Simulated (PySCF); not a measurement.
Gas-phase reaction: Si2H6 + C4H6 (butadiene) + 2 SiH2Br2 = 4 H2CSiH2 + 2 Br2

Computed with PySCF and rigid-rotor harmonic-oscillator thermochemistry at 1 bar. † marks an energy on the PBE0/def2-TZVP geometry and frequencies. MP2 freezes the core. All species are closed-shell singlets. Br: all electrons, no relativistic terms. H2CSiH2: computed as isolated molecules; such fragments, hydroxides, amides, oligomers or adducts are transient or little studied in the gas. MP2 isn't extrapolated to the basis-set limit.

PBE0/def2-QZVP† gives ΔH°(298 K) = 1047 kJ.

What do M06-2X/def2-TZVP†, MP2/def2-SVP†, MP2/def2-TZVPP† give?

M06-2X/def2-TZVP†: 1055 kJ; MP2/def2-SVP†: 1092 kJ; MP2/def2-TZVPP†: 1078 kJ. For scale, ΔH°(298 K) is 1047 kJ at this level, 1048 kJ at ωB97M-V/def2-TZVP†, and runs from 922 to 1164 kJ over the 19 levels computed.
